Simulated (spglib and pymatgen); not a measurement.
# Sr$_{3}$P$_{2}$: one structure

Sr$_{3}$P$_{2}$: tetragonal, a = 9.3552 Å, b = 9.3552 Å, c = 27.9264 Å, α = 90.00°, β = 90.00°, γ = 90.00°.

Question: Give the spacings of the planes (-1 -1 2) and (-1 0 2) and the angle between them.

Answer: d(-1 -1 2) = 5.978 Å, d(-1 0 2) = 7.772 Å, angle between normals 39.7°; both lie in the zone [-2 0 -1].

Question: Give the spacings of the planes (012) and (-1 0 3) and the angle between them.

Answer: d(012) = 7.772 Å, d(-1 0 3) = 6.599 Å, angle between normals 66.8°; both lie in the zone [3 -2 1].

Question: Give the spacings of the planes (3 -2 2) and (-1 1 3) and the angle between them.

Answer: d(3 -2 2) = 2.551 Å, d(-1 1 3) = 5.392 Å, angle between normals 132.8°; both lie in the zone [-8 -11 1].

Structure: Materials Project mp-32635, relaxed with DFT. Analysis: spglib and pymatgen, 0.01 Å.
